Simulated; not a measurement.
# The g tensor of MgCrF6, calculated

What g values does MgCrF6 have, along which axes, and how far do they hang on the level of theory?

Calculated with an electronic-structure code; DFT, PBE+U, plane-wave PAW, PAW set soft_2, collinear spin, scalar-relativistic.

## Step 1: Starting point

The structure is trigonal, space group R-3 (No. 148). Conventional cell: a = 5.091 Å, b = 5.091 Å, c = 13.143 Å, α = 90.00°, β = 90.00°, γ = 120.00°. Nearest to Cr lie 6 F at 1.85 Å. Nearest to Mg lie 6 F at 1.96 Å. F has 1 Cr at 1.85 Å and 1 Mg at 1.96 Å nearest. Farther neighbours and most contacts between anions are not listed.

The structure is an entry of the Crystallography Open Database.

The primitive cell that is run holds one Cr ion, whose images are parallel to it.

## Step 2: The main run

One collinear run gives the spin density, also at the nuclei; a second pass then couples the two spin channels by spin-orbit coupling for several directions of the moment, which gives orbital moments and direction energies. U = 3.5 eV on Cr is meant to offset the tendency of semilocal functionals to spread the spin.

input.yaml

```yaml
crystal:
  lattice:
    - [2.5455, 1.4696451102, 4.381]
    - [-2.5455, 1.4696451102, 4.381]
    - [0.0, -2.9392902204, 4.381]
  atoms:
    - { symbol: Cr, position: [0.0, 0.0, 0.0], spin: 2.0 }
    - { symbol: Mg, position: [0.5, 0.5, 0.5] }
    - { symbol: F, position: [0.345, 0.14, 0.755] }
    - { symbol: F, position: [0.14, 0.755, 0.345] }
    - { symbol: F, position: [0.755, 0.345, 0.14] }
    - { symbol: F, position: [0.655, 0.86, 0.245] }
    - { symbol: F, position: [0.86, 0.245, 0.655] }
    - { symbol: F, position: [0.245, 0.655, 0.86] }
magnetization:
  spin_polarized: true
kpoints:
  mp_grid: { grid: [4, 4, 4] }
scf:
  lower_state_search: "off"
  occupations: { method: fermi_dirac, width: 0.01 }
hamiltonian:
  xc: pbe
  hubbard: [{ species: Cr, l: d, u_eff: 3.5 }]
output:
  efg:
    contact_densities: true
    quadrupole_moments_barn: { Cr: -0.15, Mg: 0.1994 }
  forces: true
  eigenstates:
    nscf_kmesh: { grid: [4, 4, 4] }
    top_band: c53
    magnetocrystalline_anisotropy:
      directions:
# [... lines on directions and stored grids left out ...]
```

The run is started by

```bash
$ dft run input.yaml --threads 2 --pin off --max-ram 5120MiB --backend cpu --events-out ev --progress --plain --runs-dir out
```

Numbers of over 12 decimals in the logs are rounded to 6 here.

The program printed:

```text
[...]
Engine: dft, aarch64-unknown-linux-gnu
Pseudopotentials: kind: paw
Pseudopotential: Cr, paw, valence charge 14, recommended cutoff 420 eV (normal), Cr.paw
Pseudopotential: Mg, paw, valence charge 10, recommended cutoff 420 eV (normal), Mg.paw
Pseudopotential: F, paw, valence charge 7, recommended cutoff 420 eV (normal), F.paw
Functional definition: PBE
  parameter kappa = 0.804
  parameter beta = 0.066725
  exchange = pbe_x(kappa = kappa, mu = beta*pi^2/3)
  correlation = pbe_c(beta = beta)
Crystal: 8 atoms, lattice volume = 98.335 Å³
Basis set: ecut = 420 eV, 1929 PW (Γ), exchange–correlation on 72×72×72 points (8 copies of the dense FFT grid, shifted against one another)
Bands: 42, of which v1, the nominal top of the filled ones, is band 33 counted from 1 (32 counted from 0)
Symmetry: 6 space group operations
Space group: R-3 (ITA 148), of the structure as read, at distance tolerance 4.6e-5 Å
Magnetic group: BNS 148.17 (UNI 1247), of the structure as read, at distance tolerance 4.6e-5 Å
k-points: 14 of 64
Non-local potential: Cr, projectors of the file, l = 0: 3, l = 1: 2, l = 2: 3, l = 3: 1
Non-local potential: Mg, projectors of the file, l = 0: 3, l = 1: 2, l = 2: 1
Non-local potential: F, projectors of the file, l = 0: 2, l = 1: 2, l = 2: 1
PAW form: soft (Blöchl's): semilocal exchange-correlation on the pseudo side does not see the compensation charge
PAW one-centre angular grid: Cr, 590 points (default); XC on 64 Gauss nodes
PAW one-centre angular grid: Mg, 110 points (default); XC on 64 Gauss nodes
PAW one-centre angular grid: F, 110 points (default); XC on 64 Gauss nodes
Initial density: superposition of atomic densities (chi_scale 0.1, normalization cell, long waves kept (reshape's long-wave potential 0.03 eV rms))
Starting moments: Σ|m| = 2 μB on 1 of 8 sites
Initial wavefunctions: pseudopotential atomic-orbital guess
Functional: x = pbe(κ = 0.804, μ = 0.219515), c = pbe(β = 0.066725)
SCF iter   1: F=—  HF=-10156.217790 eV  |F-HF|=—  |Δ(HF+E_count)|=         —  Δρ=8.72e-2 (↑8.72e-2 ↓5.60e-2)  dr2=1.90e1  dr2_m=3.76e-1  M=2.000 μB ∫|m|=2.746 μB  β_m=1.00  ethr=3.10e-3  ⟨swp⟩=6.3  Hψ=4686  notcnv=0
preconditioner: auto → Kerker (q_TF=auto, 2.553 Å⁻¹)  [metal: Δε(μ)=0.013 eV  Ē_g=14.625 eV  σ=0.010 eV  W_gap=0.29  n_scr=26 (ndim 8)  ℏωp=26.5 eV  f_vac=0.120  D(μ)=12.37/eV (n_scr^D=174)]
spin=Collinear: Kerker preconditioning applied to the charge; magnetization (m = ρ↑ − ρ↓) channel mixes plain (no charge-response kernel on spin).
SCF iter   2: F=—  HF=-10154.493840 eV  |F-HF|=—  |Δ(HF+E_count)|=    1.72e0  Δρ=3.03e-2 (↑3.03e-2 ↓2.50e-2)  dr2=2.18e0  dr2_m=4.94e-2  M=2.000 μB ∫|m|=2.532 μB  β_m=0.30  ethr=3.10e-3  ⟨swp⟩=3.0  Hψ=2570  notcnv=0  defer=101
SCF iter   3: F=—  HF=-10154.807534 eV  |F-HF|=—  |Δ(HF+E_count)|=   3.14e-1  Δρ=2.54e-2 (↑2.54e-2 ↓1.83e-2)  dr2=1.31e0  dr2_m=6.65e-2  M=2.000 μB ∫|m|=2.576 μB  β_m=1.00  ethr=3.10e-3  ⟨swp⟩=2.0  Hψ=1400  notcnv=0  defer=101
SCF iter   4: F=—  HF=-10155.031738 eV  |F-HF|=—  |Δ(HF+E_count)|=   2.24e-1  Δρ=1.97e-2 (↑1.97e-2 ↓1.16e-2)  dr2=7.41e-1  dr2_m=2.05e-2  M=2.000 μB ∫|m|=2.691 μB  β_m=1.00  ethr=1.98e-3  ⟨swp⟩=3.1  Hψ=2338  notcnv=0  defer=102
SCF iter   5: F=—  HF=-10155.018263 eV  |F-HF|=—  |Δ(HF+E_count)|=   1.35e-2  Δρ=6.27e-3 (↑5.85e-3 ↓6.27e-3)  dr2=9.75e-2  dr2_m=8.06e-3  M=2.000 μB ∫|m|=2.568 μB  β_m=0.30  ethr=1.12e-3  ⟨swp⟩=2.1  Hψ=1433  notcnv=0  defer=104
SCF iter   6: F=—  HF=-10155.123933 eV  |F-HF|=—  |Δ(HF+E_count)|=   1.06e-1  Δρ=8.14e-3 (↑8.14e-3 ↓2.83e-3)  dr2=6.57e-2  dr2_m=1.71e-2  M=2.000 μB ∫|m|=2.486 μB  β_m=0.30  ethr=1.48e-4  ⟨swp⟩=2.7  Hψ=2301  notcnv=0  defer=104
SCF iter   7: F=—  HF=-10155.186860 eV  |F-HF|=—  |Δ(HF+E_count)|=   6.29e-2  Δρ=4.50e-3 (↑4.50e-3 ↓2.99e-3)  dr2=9.29e-3  dr2_m=1.02e-2  M=2.000 μB ∫|m|=2.462 μB  β_m=0.30  ethr=9.95e-5  ⟨swp⟩=2.1  Hψ=1685  notcnv=0  defer=104
SCF iter   8: F=—  HF=-10155.228883 eV  |F-HF|=—  |Δ(HF+E_count)|=   4.20e-2  Δρ=5.05e-3 (↑2.03e-3 ↓5.05e-3)  dr2=3.75e-2  dr2_m=4.18e-3  M=2.000 μB ∫|m|=2.457 μB  β_m=1.00  ethr=1.41e-5  ⟨swp⟩=3.0  Hψ=2423  notcnv=0  defer=114
SCF iter   9: F=—  HF=-10155.242512 eV  |F-HF|=—  |Δ(HF+E_count)|=   1.36e-2  Δρ=1.92e-3 (↑1.92e-3 ↓8.23e-4)  dr2=1.80e-3  dr2_m=1.34e-3  M=2.000 μB ∫|m|=2.398 μB  β_m=0.30  ethr=1.41e-5  ⟨swp⟩=3.0  Hψ=2184  notcnv=0  defer=114
SCF iter  10: F=—  HF=-10155.256035 eV  |F-HF|=—  |Δ(HF+E_count)|=   1.35e-2  Δρ=2.45e-3 (↑2.45e-3 ↓6.02e-4)  dr2=4.54e-3  dr2_m=1.94e-3  M=2.000 μB ∫|m|=2.372 μB  β_m=0.30  ethr=2.73e-6  ⟨swp⟩=2.0  Hψ=2124  notcnv=0  defer=114
Mixer restart at iter 10: flushing history
spin-set hold released at iteration 10 (site moments contracting): the magnetisation degrees of freedom join the quasi-Newton model from the next iteration; the mixer history was flushed
SCF iter  11: F=—  HF=-10155.263766 eV  |F-HF|=—  |Δ(HF+E_count)|=   7.73e-3  Δρ=2.12e-3 (↑2.12e-3 ↓8.42e-4)  dr2=2.71e-3  dr2_m=1.87e-3  M=2.000 μB ∫|m|=2.353 μB  β_m=0.61  ethr=2.73e-6  ⟨swp⟩=2.1  Hψ=1873  notcnv=0  defer=114
SCF iter  12: F=—  HF=-10155.275929 eV  |F-HF|=—  |Δ(HF+E_count)|=   1.22e-2  Δρ=1.32e-3 (↑1.32e-3 ↓6.12e-4)  dr2=9.59e-4  dr2_m=8.00e-4  M=2.000 μB ∫|m|=2.283 μB  β_m=0.82  ethr=2.73e-6  ⟨swp⟩=3.0  Hψ=2130  notcnv=0  defer=114
SCF iter  13: F=—  HF=-10155.277283 eV  |F-HF|=—  |Δ(HF+E_count)|=   1.35e-3  Δρ=1.05e-3 (↑1.05e-3 ↓1.04e-3)  dr2=3.87e-3  dr2_m=1.59e-5  M=2.000 μB ∫|m|=2.256 μB  β_m=0.70  ethr=1.45e-6  ⟨swp⟩=2.1  Hψ=2262  notcnv=0  defer=114
SCF iter  14: F=—  HF=-10155.276770 eV  |F-HF|=—  |Δ(HF+E_count)|=   5.13e-4  Δρ=1.86e-4 (↑6.66e-5 ↓1.86e-4)  dr2=4.33e-5  dr2_m=8.02e-6  M=2.000 μB ∫|m|=2.255 μB  β_m=0.84  ethr=1.45e-6  ⟨swp⟩=2.0  Hψ=2118  notcnv=0  defer=114
SCF iter  15: F=—  HF=-10155.276775 eV  |F-HF|=—  |Δ(HF+E_count)|=   5.04e-6  Δρ=2.68e-5 (↑2.68e-5 ↓2.14e-5)  dr2=1.20e-6  dr2_m=1.81e-7  M=2.000 μB ∫|m|=2.252 μB  β_m=0.85  ethr=6.56e-8  ⟨swp⟩=1.5  Hψ=1340  notcnv=0  defer=114
SCF iter  16: F=—  HF=-10155.276776 eV  |F-HF|=—  |Δ(HF+E_count)|=   8.42e-7  Δρ=1.60e-5 (↑1.60e-5 ↓1.25e-5)  dr2=8.22e-7  dr2_m=1.71e-8  M=2.000 μB ∫|m|=2.252 μB  β_m=0.93  ethr=1.82e-9  ⟨swp⟩=2.0  Hψ=1986  notcnv=0  defer=114
SCF iter  17: F=—  HF=-10155.276776 eV  |F-HF|=—  |Δ(HF+E_count)|=   1.18e-7  Δρ=1.17e-5 (↑1.17e-5 ↓8.98e-6)  dr2=4.18e-7  dr2_m=2.81e-9  M=2.000 μB ∫|m|=2.252 μB  β_m=0.96  ethr=1.25e-9  ⟨swp⟩=2.2  Hψ=1674  notcnv=0  defer=114
SCF iter  18: F=-10155.276776 eV  HF=-10155.276776 eV  |F-HF|=4.05e-9  |Δ(HF+E_count)|=   4.72e-9  Δρ=2.11e-6 (↑2.11e-6 ↓1.63e-6)  dr2=2.98e-8  dr2_m=3.74e-10  M=2.000 μB ∫|m|=2.252 μB  ethr=1.52e-10  ⟨swp⟩=13.5  Hψ=7986  notcnv=0
SCF 1 converged in 18 iterations: F = -10155.276776 eV  dr2 = 2.98e-8
  greatest PAW one-centre occupation: 1.000 electrons in one spin orbital (limit 2), on the Cr atom at site 0 (counted from 0), in its partial waves of l = 0
NSCF: frozen V_eff on 14 k-points
Magnetocrystalline anisotropy: 0 of 14 k-points coupled
Magnetocrystalline anisotropy: 14 of 14 k-points coupled
SCF converged after 18 iterations
Magnetization: 2.0000 μB (34.0000 up, 32.0000 down)
Absolute magnetization: 2.2621 μB (∫|ρ↑−ρ↓|, with the PAW one-centre terms)
Spin contamination: 0.0332 ħ² per cell (⟨S²⟩ above its minimum at these occupations)
Per-site moments (μB) at R_I (Å): [(1.681962, 0.764077), (0.000125295, 0.808222), (-0.00721785, 0.764077), (-0.00721785, 0.764077), (-0.00721785, 0.764077), (-0.00721785, 0.764077), (-0.00721785, 0.764077), (-0.00721785, 0.764077)]
Free energy (F): -10155.276776 eV
Harris-Foulkes:  -10155.276776 eV  (|F-HF|=4.05e-9)
Internal energy: -10155.276776 eV  (E = F + TS)
E sigma→0 (E₀):  -10155.276776 eV
Fermi energy:    2.366555 eV
[...]
--- Forces (eV/Å), atoms counted from 1 ---
  atom   1  Cr    -0.00000000     0.00000000     0.00000000
  atom   2  Mg     0.00000000     0.00000000     0.00000000
  atom   3  F      0.02885396    -0.50199713    -0.18176452
  atom   4  F     -0.44916924     0.22601030    -0.18176452
  atom   5  F      0.42031528     0.27598683    -0.18176452
  atom   6  F     -0.02885396     0.50199713     0.18176452
  atom   7  F      0.44916924    -0.22601030     0.18176452
  atom   8  F     -0.42031528    -0.27598683     0.18176452
  max |Σ_I F_I| component: 1.11e-16 eV/Å
--- PAW observables at the nuclei: V_zz in 10²¹ V/m², potentials from the cell's mean, atoms counted from 1 ---
  atom   1  Cr V_zz =   +10.946243   η = 0.0000   by run symmetry: allowed   C_q = -39.7018 MHz
            electrostatic potential = -2848.710870 V   contact ρ = 76331.893617 e/Å³   contact ρ_s (e/Å³): all electrons -1.881955, valence +2.169622
  atom   2  Mg V_zz =    -0.171932   η = 0.0000   by run symmetry: allowed   C_q = -0.8290 MHz
            electrostatic potential = -1099.510018 V   contact ρ = 7795.236883 e/Å³   contact ρ_s (e/Å³): all electrons +0.018116, valence +0.018861
[...]
atom   5  F  V_zz =   +11.981642   η = 0.2397   by run symmetry: allowed
            electrostatic potential = -734.761393 V   contact ρ = 3127.092162 e/Å³   contact ρ_s (e/Å³): all electrons -0.005341, valence -0.016059
  atom   6  F  V_zz =   +11.981642   η = 0.2397   by run symmetry: allowed
            electrostatic potential = -734.761393 V   contact ρ = 3127.092162 e/Å³   contact ρ_s (e/Å³): all electrons -0.005341, valence -0.016059
  atom   7  F  V_zz =   +11.981642   η = 0.2397   by run symmetry: allowed
            electrostatic potential = -734.761393 V   contact ρ = 3127.092162 e/Å³   contact ρ_s (e/Å³): all electrons -0.005341, valence -0.016059
  atom   8  F  V_zz =   +11.981642   η = 0.2397   by run symmetry: allowed
            electrostatic potential = -734.761393 V   contact ρ = 3127.092162 e/Å³   contact ρ_s (e/Å³): all electrons -0.005341, valence -0.016059
--- Band table (eV; the first three rows and the last of 28) ---
[...]
Occupation matrices written to <dir>
```

Run time: 53 s. Hardware: 2 threads of Arm Neoverse V2, shared host; peak memory 0.52 GiB.

The cell carries 2.00 μB, S = 1 on each ion. Cr (atom 1) has 6 F at 1.85 Å round it and 1.68 μB in its sphere.

From the anisotropy table, summed over the spheres:

| direction | energy (meV) | orbital moment (μB) | on atom 1 (μB) |
| --- | --- | --- | --- |
| [1 0 0] | 0.0000 | -0.1398 | -0.1289 |
| [0 1 0] | 0.0000 | -0.1398 | -0.1289 |
| [0 0 1] | 0.9639 | -0.0271 | -0.0313 |
| [1 1 0] | 0.0000 | -0.1398 | -0.1289 |
| [1 0 1] | 0.4764 | -0.0837 | -0.0803 |
| [0 1 1] | 0.4765 | -0.0837 | -0.0803 |
| [1 1 1] | 0.3165 | -0.1024 | -0.0965 |

With g(n) = 2.0023 + L(n)/S, L and S summed over the cell's ions (S = 1), fitted to a symmetric tensor and averaged over the point group, the principal values are:

| g | axis x | axis y | axis z |
| --- | --- | --- | --- |
| 1.8625 | 0.00 | 1.00 | 0.00 |
| 1.8625 | 1.00 | 0.00 | 0.00 |
| 1.9752 | 0.00 | 0.00 | 1.00 |

The direction energies per ion, fitted to a tensor and divided by S(S − 1/2), give D = +15.5 cm⁻¹ (+466 GHz).

Contact couplings, A_iso = (4μ₀/3h) μB g_N μN ρ_s(0)/2S, with the ion's S:

| atom | nucleus | atoms with this value | A_iso (MHz) |
| --- | --- | --- | --- |
| 1 | ⁵³Cr | 1 | 35.3 |
| 3 | ¹⁹F | 6 | -1.7 |
| 2 | ²⁵Mg | 1 | -0.4 |

The ion's own value rests on core polarisation and comes out too small in this program at this level.

## Step 3: The ladder

No level is known beforehand to be right for these quantities, so the functional, U and numerical settings are varied. All functionals run on PAW datasets made for PBE. Also left out: PBE, where the gap closes (under 0.06 eV), so that a single-ion reading fails.

Times are on 2 threads of Arm Neoverse V2, shared host.

| run | mesh | time | moment (μB) | g₁ | g₂ | g₃ | D (MHz) | A_iso ⁵³Cr (MHz) | A_iso ¹⁹F (MHz) |
| --- | --- | --- | --- | --- | --- | --- | --- | --- | --- |
| PBE+U Cr 3.5 eV | 4×4×4 | 53 s | 2.00 | 1.8625 | 1.8625 | 1.9752 | 4.7e5 | 35.3 | -1.7 |
| PBE+U Cr 5 eV | 4×4×4 | 53 s | 2.00 | 1.8598 | 1.8598 | 1.9751 | 4.8e5 | 35.6 | -6.1 |
| r2SCAN | 4×4×4 | 37 s | 2.00 | 1.9512 | 1.9512 | 1.9816 | 1.5e5 | 30.9 | 13.9 |
| PBE+U Cr 3.5 eV, 50 % more empty bands | 4×4×4 | 64 s | 2.00 | 1.8625 | 1.8625 | 1.9752 | 4.7e5 | 35.3 | -1.7 |

## Step 4: What came out

- spin: S = 1 on Cr (as for Cr⁴⁺ d²), 6 F at 1.85 Å
- g: ⊥ 1.8625, ∥ 1.9752
- D: +15.5 cm⁻¹ (+466 GHz)
- A_iso on Cr, atom 1: 35.3 MHz (⁵³Cr)
- A_iso on F, atom 3: -1.7 MHz (¹⁹F), unsettled: -6.1 to 13.9 over the runs
- A_iso on Mg, atom 2: -0.4 MHz (²⁵Mg), unsettled: -0.5 to -0.2 over the runs

What this shows: As a paramagnet of local spins, MgCrF6 has S = 1 on each ion and g = ⊥ 1.8625, ∥ 1.9752, with D = +15.5 cm⁻¹ (+466 GHz) (PBE+U Cr 3.5 eV); the run puts the contact coupling on Cr at 35 MHz. The shift is negative: in a shell less than half full the orbital moment opposes the spin. D > 0: the spin prefers the plane across the main axis. The mean g shift is -0.102 at U = 3.5 eV and -0.104 at U = 5 eV. The run with 50 % more empty bands moves g by less than 0.0001. Over the levels the principal g values move by up to 0.0914. Over the levels whose D holds up it spans +4.96 cm⁻¹ (+149 GHz) to +16.1 cm⁻¹ (+482 GHz). Orbital moments are counted in the atomic spheres alone. The contact coupling of a d ion comes from core polarisation, which the runs underestimate, at times by more than half, by the functional and perhaps by the program's treatment of the core; the orbital part of the hyperfine coupling isn't included. This ion's orbital ground state is degenerate or nearly so in a regular site, where one determinant with spin-orbit coupling in second variation is unsure and g hangs on the level. The parallel pattern is a device, not a claim about the crystal's order. In it the couplings also hold the fields sent by neighbouring ions, which cancel in part in other patterns, so they aren't those of a dilute ion. In a concentrated magnet the direction energies also hold anisotropic exchange.

[Logs are printed without paths, hosts, clocks, repeated set-up lines and the standing remarks that a program may print on its own settings, such as how far it seeks lower states.]

[Hosts, paths, dates, database ids (printed as entryN), source tags and the programs' standing remarks are cut or masked in the printed files.]

[A later check with an all-electron program, on Mn²⁺ in one crystal, gave about the same coupling, so for Mn the shortfall against experiment is probably not the program's treatment of the core; other ions were not checked so.]
